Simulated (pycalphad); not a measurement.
Source of the numbers: pycalphad with the COST 507 light-alloy database (1999); pressure 1 atm. The database dates from 1999; later assessments differ in places, in temperatures and in the compounds included. Amounts are mole fractions of atoms.

Task: Give the equilibrium state of Mg-23.87Cu (at.%) at 600 K.

Result: 
```
T = 600.00 K, P = 101325 Pa, N = 1 mol of atoms
G = -29273 J/mol, H = 1141 J/mol, S = 50.69 J/(mol K)  (SER reference)
chemical potentials (J/mol): Mg -22659, Cu -50368
phase             fraction      x(Mg)      x(Cu)
CUMG2               0.7161     0.6667     0.3333
HCP_A3              0.2839     0.9999   5.51e-05
```

Task: Give the equilibrium state of Mg-23.87Cu (at.%) at 760 K.

Result: liquid, fraction 0.552, with 16.2 Cu at.%; CUMG2, fraction 0.448, with 33.3 Cu at.%.

Database names, with the compositions (at.%) that they take in these runs: CUMG2: Mg 67 Cu 33. HCP_A3 is hcp.
